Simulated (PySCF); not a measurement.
Gas-phase reaction: GeO + 2 S2O = GeS + 3 SO

Method: PySCF energies plus ideal-gas RRHO corrections (1 bar). † marks an energy on the PBE0/def2-TZVP geometry and frequencies; other levels use their own. CCSD(T) freezes the core. 6-31G* has spherical d functions here. Open shells (unrestricted): SO (multiplicity 3); the rest are closed-shell singlets. B3LYP is the form with VWN-RPA correlation. Ge: all electrons, no relativistic terms. CCSD(T) isn't extrapolated to the basis-set limit; its ΔH°(298 K) is 126.2 kJ in def2-SVP and 222.0 kJ in def2-TZVPP. The harmonic model lacks anharmonicity and excited electronic states, which grow with temperature; levels with a mode under 35 cm⁻¹ are left out. Warning, large T1 diagnostic: GeO, GeS, S2O (CCSD(T)/def2-SVP†).

ΔH° and ΔS° at 298 K: B3LYP/def2-TZVP† 191 kJ, 144 J/K; CCSD(T)/def2-SVP† 126 kJ, 144 J/K; HF/6-31G* -189 kJ, 146 J/K.

Q: With the heat capacities included, give log10 K (1 bar) at 500, 600, 1000, 1400, 1600 K from B3LYP/def2-TZVP†, CCSD(T)/def2-SVP†, HF/6-31G*.

A: 
| T (K) | B3LYP/def2-TZVP† | CCSD(T)/def2-SVP† | HF/6-31G* |
|---|---|---|---|
| 500 | -12.4 | -5.6 | 27.4 |
| 600 | -9.0 | -3.4 | 24.1 |
| 1000 | -2.4 | 1.0 | 17.5 |
| 1400 | 0.4 | 2.8 | 14.7 |
| 1600 | 1.3 | 3.4 | 13.8 |
